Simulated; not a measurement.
Consider Se vacancy in K2GeSe3 (P-1), charge state +2. Calculation: PBE, PAW (plane waves to 420 eV).

Cell of 48 host sites held at the relaxed PBE lattice; the Γ point alone; Fermi-Dirac width 0.01 eV, spin-restricted; finite-size errors left in. Energies are static. The charge state is imposed; whether it is stable for some Fermi level was not computed. Forms of the defect that were not tried may lie lower.

One image of a converged migration path:

```
CELL_PARAMETERS angstrom
     13.84840     0.02744    -0.00802
      5.91555    13.94003    -0.10574
      2.50664     1.28228     8.37778
ATOMIC_POSITIONS crystal
  K  0.19109 0.39893 0.89079
  K  0.17645 0.92093 0.89360
  K  0.72936 0.39104 0.91521
  K  0.69493 0.89637 0.89735
  K  0.30054 0.09840 0.10475
  K  0.29520 0.62835 0.10438
  K  0.80975 0.09187 0.10144
  K  0.82382 0.60102 0.10022
  K  0.08695 0.23150 0.67463
  K  0.06689 0.74361 0.66189
  K  0.60140 0.19544 0.68205
  K  0.59411 0.73729 0.66285
  K  0.41062 0.24428 0.34373
  K  0.40690 0.79886 0.29382
  K  0.92215 0.26991 0.33273
  K  0.91449 0.77138 0.31681
  Ge 0.43233 0.02278 0.68508
  Ge 0.42014 0.55183 0.62021
  Ge 0.92928 0.03268 0.68072
  Ge 0.93498 0.53128 0.67968
  Ge 0.06966 0.47434 0.31462
  Ge 0.06141 0.98201 0.31367
  Ge 0.56298 0.44897 0.32692
  Ge 0.56710 0.96861 0.31451
  Se 0.34794 0.18539 0.72857
  Se 0.33718 0.69630 0.70403
  Se 0.83703 0.19520 0.72210
  Se 0.83902 0.69288 0.71708
  Se 0.16115 0.31220 0.27761
  Se 0.15386 0.81931 0.27444
  Se 0.64762 0.29116 0.28647
  Se 0.65282 0.80599 0.27538
  Se 0.42677 0.90104 0.90266
  Se 0.95075 0.41038 0.90201
  Se 0.93441 0.90972 0.89857
  Se 0.05602 0.10378 0.09446
  Se 0.07638 0.59173 0.08975
  Se 0.56756 0.08916 0.09402
  Se 0.57759 0.58058 0.14125
  Se 0.11160 0.01703 0.53394
  Se 0.11637 0.51539 0.53092
  Se 0.61791 0.99385 0.54439
  Se 0.58769 0.44268 0.63464
  Se 0.36697 0.49189 0.44816
  Se 0.38081 0.99779 0.45628
  Se 0.88398 0.49385 0.46304
  Se 0.87956 0.99722 0.46042
```
Cell charge +2.

### Question
Which atoms (counted from 1) feel the largest forces?

### Answer

| atom | element | Fx | Fy | Fz (eV/Å) |
|---|---|---|---|---|
| 43 | Se | 0.17 | 0.04 | -0.34 |
| 23 | Ge | 0.08 | -0.02 | 0.14 |
| 39 | Se | 0.01 | -0.03 | 0.09 |
| 18 | Ge | -0.05 | 0.04 | -0.05 |
| 26 | Se | -0.01 | 0.00 | 0.06 |
